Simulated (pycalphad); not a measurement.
An equivalent pycalphad script:

```python
from pycalphad import Database, equilibrium, calculate, variables as v
import numpy as np
db = Database('COST507.tdb')
comps = ['TA', 'AL', 'VA']
phases = ['AL3M_D022', 'AL3TA2_H', 'AL3TA2_L', 'BCC_A2', 'FCC_A1', 'LIQUID', 'SIGMA']
eq = equilibrium(db, comps, phases, {v.X('AL'): 0.0285, v.T: np.arange(3050, 499, -100), v.P: 101325, v.N: 1}, output=['HM', 'SM'])
```

Computed with pycalphad from the COST 507 light-alloy database (1999), at 1 atm. No gas phase is included, though pure Al would boil below 3050 K. The database dates from 1999; later assessments differ in places, in temperatures and in the compounds included. Amounts are mole fractions of atoms. Diffusion is slow at the low end, where real alloys seldom reach equilibrium.

Results at three of the temperatures:

```
T = 3050.00 K, P = 101325 Pa, N = 1 mol of atoms
G = -247556 J/mol, H = 86067 J/mol, S = 109.38 J/(mol K)  (SER reference)
chemical potentials (J/mol): Ta -245978, Al -301369
phase             fraction      x(Ta)      x(Al)
BCC_A2              0.8938     0.9832     0.0168
LIQUID              0.1062     0.8730     0.1270
```

```
T = 1050.00 K, P = 101325 Pa, N = 1 mol of atoms
G = -60170 J/mol, H = 18197 J/mol, S = 74.63 J/(mol K)  (SER reference)
chemical potentials (J/mol): Ta -58560, Al -115047
phase             fraction      x(Ta)      x(Al)
BCC_A2              0.9467     0.9849     0.0151
SIGMA               0.0533     0.7330     0.2670
```

```
T = 750.00 K, P = 101325 Pa, N = 1 mol of atoms
G = -39151 J/mol, H = 9629 J/mol, S = 65.04 J/(mol K)  (SER reference)
chemical potentials (J/mol): Ta -37334, Al -101081
phase             fraction      x(Ta)      x(Al)
BCC_A2              0.9093     0.9953     0.0047
SIGMA               0.0907     0.7333     0.2667
```

Changes of the phase set, refined by bisection:

```
T (K)   phases above  phases below
------  ------------  ------------
2876.7  bcc + liquid           bcc
1310.8           bcc   bcc + SIGMA
```

Database names, with the compositions (at.%) that they take in these runs: SIGMA: Ta 73 Al 27. BCC_A2 is bcc.
